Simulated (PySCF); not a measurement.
Gas-phase reaction: 2 SiH2Cl ⇌ SiH + Cl + SiH3Cl

Energies from PySCF, thermal terms from the rigid-rotor harmonic-oscillator model, ideal gas at 1 bar. † marks an energy on the PBE0/def2-TZVP geometry and frequencies. MP2 and CCSD(T) freeze the core. Open shells (unrestricted): SiH2Cl (multiplicity 2), SiH (multiplicity 2, electronic degeneracy 4), Cl (multiplicity 2, electronic degeneracy 6); the rest are closed-shell singlets. Spin-orbit splitting is ignored; it lowers the true energy and changes the entropy of SiH, Cl. SiH2Cl: computed as isolated molecules; such fragments, hydroxides, amides, oligomers or adducts are transient or little studied in the gas. MP2 isn't extrapolated to the basis-set limit; its ΔH°(298 K) is 283.1 kJ in def2-SVP and 318.3 kJ in def2-TZVPP. CCSD(T) isn't extrapolated to the basis-set limit; its ΔH°(298 K) is 254.3 kJ in def2-SVP and 282.5 kJ in def2-TZVPP. The harmonic model lacks anharmonicity and excited electronic states, which grow with temperature; levels with a mode under 35 cm⁻¹ are left out.

ΔH° and ΔS° at 298 K: BLYP/def2-TZVP† 291 kJ, 93 J/K; CCSD(T)/def2-SVP† 254 kJ, 93 J/K; HF/def2-TZVP† 242 kJ, 93 J/K; MP2/def2-TZVPP† 318 kJ, 93 J/K; PBE0/def2-QZVP† 325 kJ, 93 J/K; r2SCAN/def2-TZVP† 345 kJ, 93 J/K.

Problem. With the heat capacities included, give log10 K (1 bar) at 1000, 1200, 1400, 1800, 2000 K from BLYP/def2-TZVP†, CCSD(T)/def2-SVP†, HF/def2-TZVP†, MP2/def2-TZVPP†, PBE0/def2-QZVP†, r2SCAN/def2-TZVP†.

Solution. 
```json
[
 {"T (K)": "1000", "BLYP/def2-TZVP†": "-10.3", "CCSD(T)/def2-SVP†": "-8.3", "HF/def2-TZVP†": "-7.7", "MP2/def2-TZVPP†": "-11.7", "PBE0/def2-QZVP†": "-12.0", "r2SCAN/def2-TZVP†": "-13.0"},
 {"T (K)": "1200", "BLYP/def2-TZVP†": "-7.7", "CCSD(T)/def2-SVP†": "-6.1", "HF/def2-TZVP†": "-5.6", "MP2/def2-TZVPP†": "-8.9", "PBE0/def2-QZVP†": "-9.2", "r2SCAN/def2-TZVP†": "-10.0"},
 {"T (K)": "1400", "BLYP/def2-TZVP†": "-5.9", "CCSD(T)/def2-SVP†": "-4.5", "HF/def2-TZVP†": "-4.0", "MP2/def2-TZVPP†": "-6.9", "PBE0/def2-QZVP†": "-7.2", "r2SCAN/def2-TZVP†": "-7.9"},
 {"T (K)": "1800", "BLYP/def2-TZVP†": "-3.5", "CCSD(T)/def2-SVP†": "-2.4", "HF/def2-TZVP†": "-2.0", "MP2/def2-TZVPP†": "-4.3", "PBE0/def2-QZVP†": "-4.4", "r2SCAN/def2-TZVP†": "-5.0"},
 {"T (K)": "2000", "BLYP/def2-TZVP†": "-2.6", "CCSD(T)/def2-SVP†": "-1.7", "HF/def2-TZVP†": "-1.3", "MP2/def2-TZVPP†": "-3.3", "PBE0/def2-QZVP†": "-3.5", "r2SCAN/def2-TZVP†": "-4.0"}
]
```
